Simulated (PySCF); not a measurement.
Gas-phase reaction: 4 GeCl₃ + 2 CCl₄ = 4 GeCl₄ + C₂Cl₄

Method: PySCF energies (xtb for GFN2) plus ideal-gas RRHO corrections (1 bar). † marks an energy on the PBE0/def2-TZVP geometry and frequencies; other levels use their own. CCSD(T) freezes the core. 6-31G* has spherical d functions here. Open shells (unrestricted): GeCl₃ (multiplicity 2); the rest are closed-shell singlets. GFN2 has no spin-polarisation term. B3LYP is the form with VWN-RPA correlation. Ge: all electrons, no relativistic terms. GeCl₃: computed as isolated molecules; such fragments, hydroxides, amides, oligomers or adducts are transient or little studied in the gas. CCSD(T) isn't extrapolated to the basis-set limit. The harmonic model lacks anharmonicity and excited electronic states, which grow with temperature; levels with a mode under 35 cm⁻¹ are left out. Soft modes under 120 cm⁻¹ make the harmonic entropy rough for C₂Cl₄.

ΔH° and ΔS° at 298 K: B3LYP/6-31G* -760 kJ, -232 J/K; BLYP/def2-TZVP† -721 kJ, -227 J/K; CCSD(T)/def2-SVP† -915 kJ, -227 J/K; GFN2-xTB -620 kJ, -220 J/K; HF/def2-TZVP† -830 kJ, -227 J/K.

Q: With the heat capacities included, give log10 K (1 bar) at 600, 800, 1400, 1800, 2000 K from B3LYP/6-31G*, BLYP/def2-TZVP†, CCSD(T)/def2-SVP†, GFN2-xTB, HF/def2-TZVP†.

A: 
| T (K) | B3LYP/6-31G* | BLYP/def2-TZVP† | CCSD(T)/def2-SVP† | GFN2-xTB | HF/def2-TZVP† |
|---|---|---|---|---|---|
| 600 | 54.2 | 51.0 | 67.9 | 42.6 | 60.5 |
| 800 | 37.7 | 35.4 | 48.1 | 29.2 | 42.5 |
| 1400 | 16.7 | 15.5 | 22.7 | 12.1 | 19.5 |
| 1800 | 10.5 | 9.7 | 15.3 | 7.1 | 12.8 |
| 2000 | 8.4 | 7.6 | 12.7 | 5.3 | 10.5 |
